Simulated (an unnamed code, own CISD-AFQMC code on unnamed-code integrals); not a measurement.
H2B2O, SMILES `B1BO1` (charge 0, multiplicity 1).

Cartesian coordinates (Å):
```xyz
5

B     -0.7508    -0.1796     0.4009
B      0.7664    -0.1933     0.0093
O     -0.0389     0.9319    -0.0152
H     -1.8857    -0.2623     0.7131
H      1.9090    -0.2967    -0.2662
```
Charge 0, multiplicity 1.

Frozen-core correlation energies in cc-pVTZ at a geometry from B3LYP-D3(BJ)/def2-TZVP, on an HF energy of -125.44369 Ha (<S^2> = 0.00). Wave-function levels are from the unnamed code, the walk from an own CISD-AFQMC code on the unnamed code integrals (time step 0.005/Ha, trial state from CCSD amplitudes, largest double 0.06).

```
level    correlation energy (mHa)
-------  ------------------------
MP2                        -422.1
CCSD                       -438.8
CCSD(T)                    -457.1
```

Q: What correlation energy does phaseless AFQMC give, and where does it lie among these levels?

A: -457.5 ± 0.4 mHa (one standard error). AFQMC minus each level: MP2 -35.4 mHa, CCSD -18.7 mHa, CCSD(T) -0.4 mHa.
